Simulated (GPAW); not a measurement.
GPAW 25.7.0, DFT, PBE, plane waves, PAW datasets of gpaw-data 1.0.1: PbS, atoms displaced (from the phase in space group 221, mp-21039), 2 atoms. Basis and mesh were picked for this test and aren't claimed converged.

```
Quantity                                                               Value
-------------------------------------------  -------------------------------
cell                                         3.65, 3.65, 3.65 Å; 90, 90, 90°
distance to the nearest atom                                  3.14 to 3.14 Å
task                                                                     scf
mode.name                                                                 pw
mode.ecut                                                             350 eV
xc                                                                       PBE
k mesh                                                                 4×4×4
kpts.gamma                                                              true
occupations.name                                                 fermi-dirac
occupations.width                                                    0.02 eV
convergence.density (electrons an electron)                            1e-05
maxiter                                                                  150
parallel.kpt                                                               2
parallel.band                                                              1
parallel.domain                                                            1
parallel.sl_auto                                                       false
parallel.augment_grids                                                  true
eigensolver.name                                               dav (default)
eigensolver.niter                                                2 (default)
mixer.method                                              separate (default)
convergence.eigenstates (eV² an electron)                    4e-08 (default)
convergence.energy (eV an electron)                         0.0005 (default)
k-points after symmetry                                                   36
bands                                                                     13
electrons                                                                 20
plane waves                                                              743
coarse grid                                                         16*16*16
symmetry operations                                                        1
```

One run each.

All on 2 ranks. Base settings, kept where nothing else is said: mixer.beta = 0.05 (default), mixer.nmaxold = 5 (default), mixer.weight = 50 (default), mixer.backend = pulay (default). The settings tried:
- mixer.backend = broyden
- mixer.beta = 0.1, mixer.nmaxold = 10
- mixer.beta = 0.1, mixer.nmaxold = 3, mixer.weight = 1
- mixer.beta = 0.6, mixer.nmaxold = 8, mixer.weight = 1
- the base settings
- mixer.beta = 0.2, mixer.backend = broyden
- mixer.beta = 0.3, mixer.nmaxold = 3, mixer.weight = 1
- mixer.beta = 0.1
- mixer.beta = 0.2, mixer.nmaxold = 8, mixer.weight = 10
- mixer.beta = 0.02, mixer.weight = 100
- mixer.beta = 0.4, mixer.nmaxold = 8, mixer.weight = 1
- mixer.backend = fft
- mixer.beta = 0.2
- mixer.beta = 0.1, mixer.nmaxold = 1

### Question
Name the extremes by SCF iterations: fewest, most, and any that don't converge.

### Answer
Fewest SCF iterations, with those close behind: mixer.beta = 0.3, mixer.nmaxold = 3, mixer.weight = 1 (10); mixer.beta = 0.6, mixer.nmaxold = 8, mixer.weight = 1 (10); mixer.beta = 0.4, mixer.nmaxold = 8, mixer.weight = 1 (10); mixer.beta = 0.2 (11); mixer.beta = 0.2, mixer.nmaxold = 8, mixer.weight = 10 (13). Most among those that reach the base run's result: mixer.beta = 0.1, mixer.nmaxold = 1 (79). All converged.

```
setting                                                 SCF iterations        end
------------------------------------------------------  --------------  ---------
mixer.beta = 0.3, mixer.nmaxold = 3, mixer.weight = 1               10  converged
mixer.beta = 0.6, mixer.nmaxold = 8, mixer.weight = 1               10  converged
mixer.beta = 0.4, mixer.nmaxold = 8, mixer.weight = 1               10  converged
mixer.beta = 0.2                                                    11  converged
mixer.beta = 0.2, mixer.nmaxold = 8, mixer.weight = 10              13  converged
mixer.beta = 0.2, mixer.backend = broyden                           14  converged
mixer.beta = 0.1, mixer.nmaxold = 3, mixer.weight = 1               17  converged
mixer.beta = 0.1, mixer.nmaxold = 10                                19  converged
mixer.backend = fft                                                 22  converged
the base settings                                                   23  converged
mixer.backend = broyden                                             23  converged
mixer.beta = 0.1                                                    24  converged
mixer.beta = 0.02, mixer.weight = 100                               34  converged
mixer.beta = 0.1, mixer.nmaxold = 1                                 79  converged
```
